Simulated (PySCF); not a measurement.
Gas-phase reaction: AlH2Cl + F2 → AlClF2 + H2

Computed with PySCF (xtb for GFN2) and rigid-rotor harmonic-oscillator thermochemistry at 1 bar. † marks an energy on the PBE0/def2-TZVP geometry and frequencies; other levels use their own. MP2 freezes the core. 6-31G* has spherical d functions here. All species are closed-shell singlets. B3LYP is the form with VWN-RPA correlation. AlH2Cl: computed as isolated molecules; such fragments, hydroxides, amides, oligomers or adducts are transient or little studied in the gas. MP2 isn't extrapolated to the basis-set limit.

| level | ΔH°(298 K), kJ |
|---|---|
| B3LYP/6-31G* | [?] |
| GFN2-xTB | -697 |
| HF/def2-TZVP† | -905 |
| MP2/def2-SVP† | -885 |
| PBE/def2-SVP | [?] |
| PBE/def2-TZVP† | [?] |
| PBE0/def2-SVP† | -825 |

Problem. Fill in the missing entries.

Solution. 
- B3LYP/6-31G*, ΔH°(298 K), kJ: -832
- PBE/def2-SVP, ΔH°(298 K), kJ: -797
- PBE/def2-TZVP†, ΔH°(298 K), kJ: -824
